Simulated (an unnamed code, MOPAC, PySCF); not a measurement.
Isomers of H4Si2: 1 is [SiH2]=[SiH2], 2 is [SiH][SiH3]; one conformer of each (the lowest of an xTB search), B3LYP-D3(BJ)/def2-TZVP minima.
Isomer 1 (charge 0, multiplicity 1, Z-matrix in Å and degrees):
```
Si
H 1 1.4783
H 1 1.4783 2 112.59
Si 1 2.1589 2 119.23 3 147.01
H 4 1.4783 1 119.23 2 35.17
H 4 1.4783 5 112.59 1 -147.01
```
Isomer 2 (charge 0, multiplicity 1, Z-matrix in Å and degrees):
```
Si
H 1 1.4846
H 1 1.4892 2 107.81
H 1 1.4894 2 107.79 3 -116.32
Si 1 2.3972 2 114.29 4 -121.60
H 5 1.5235 1 88.27 2 -179.66
```

No zero-point or thermal terms.

Cores are frozen in the correlated methods. CBS(a, b) extrapolates the correlation energy as X⁻³ and adds the Hartree–Fock energy of set b. Rows in 6-311+G**, 6-31G* carry no dispersion term and start afresh at each structure (6-31G* with six Cartesian d functions). MP2/6-31G* freezes PySCF's default core. The state reached by PM3 isn't checked.

Codes used: unnamed code (Gaussian basis) for Hartree–Fock, density functionals and correlated methods; MOPAC for PM3 (differences of heats of formation); PySCF for 6-311+G** rows, 6-31G* rows, the dispersion terms.

```tsv
level	electronic energy of isomer 2 less that of isomer 1 (eV)
PM3	0.409
SVWN5/def2-TZVPP	0.533
PBE/def2-TZVPP	0.417
PBE-D3(BJ)/def2-TZVPP	0.424
BP86/6-31G*	0.373
B3LYP/6-311+G**	0.265
MP2/6-31G*	?
MP2/cc-pV(T+d)Z	0.334
CCSD(T)/CBS(cc-pV(T+d)Z, cc-pV(Q+d)Z)	0.333
```

**Question.** Fill in the missing entries.

**Answer.** 
- MP2/6-31G*, electronic energy of isomer 2 less that of isomer 1 (eV): 0.357

The unnamed code is an electronic-structure program.
